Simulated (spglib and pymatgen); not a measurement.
```cif
data_Ge8Lu4Ni4
_chemical_formula_sum 'Lu4 Ni4 Ge8'
_space_group_name_H-M_alt 'Cmcm'
_space_group_IT_number 63
_space_group_name_Hall '-C 2c 2'
_cell_length_a 3.92036
_cell_length_b 16.71921
_cell_length_c 4.02643
_cell_angle_alpha 90.000
_cell_angle_beta 90.000
_cell_angle_gamma 90.000
loop_
_atom_site_label
_atom_site_type_symbol
_atom_site_symmetry_multiplicity
_atom_site_Wyckoff_symbol
_atom_site_fract_x
_atom_site_fract_y
_atom_site_fract_z
_atom_site_occupancy
Lu1 Lu 4 c 0.00000 0.10796 0.25000 1
Ni1 Ni 4 c 0.00000 0.32484 0.25000 1
Ge1 Ge 4 c 0.00000 0.45860 0.25000 1
Ge2 Ge 4 c 0.00000 0.74815 0.25000 1
```

### Question
How many optical modes are there at Γ, of which symmetry, and which show in IR and Raman spectra?

### Answer
Point group mmm, 8 atoms in the primitive cell, 24 modes. Γ = 4Ag + 4B1g + 4B3g + 4B1u + 4B2u + 4B3u. Acoustic: B1u + B2u + B3u. IR active: 3B1u + 3B2u + 3B3u. Raman active: 4Ag + 4B1g + 4B3g. Silent: none. (Labels as in phonopy's character tables, standard setting.)

### Question
Can this crystal be polar, piezoelectric or chiral, and how many independent tensor components has it?

### Answer
```
Quantity                                                                               Result
------------------------  -------------------------------------------------------------------
Point group                                                                               mmm
Centre of inversion                                                                       yes
Chiral (Sohncke) group                                                                     no
Spontaneous polarisation                                                            forbidden
Dielectric tensor                                       3 independent; non-zero ε11, ε22, ε33
Piezoelectric tensor                                                                 all zero
Elastic tensor            9 independent; non-zero C11, C12, C13, C22, C23, C33, C44, C55, C66
```

(Cartesian frame: a along x, b in the xy plane; Voigt indices.)

Coordinates from mp-1095125 of the Materials Project (computed, not measured). By spglib and pymatgen, symprec 0.01 Å.
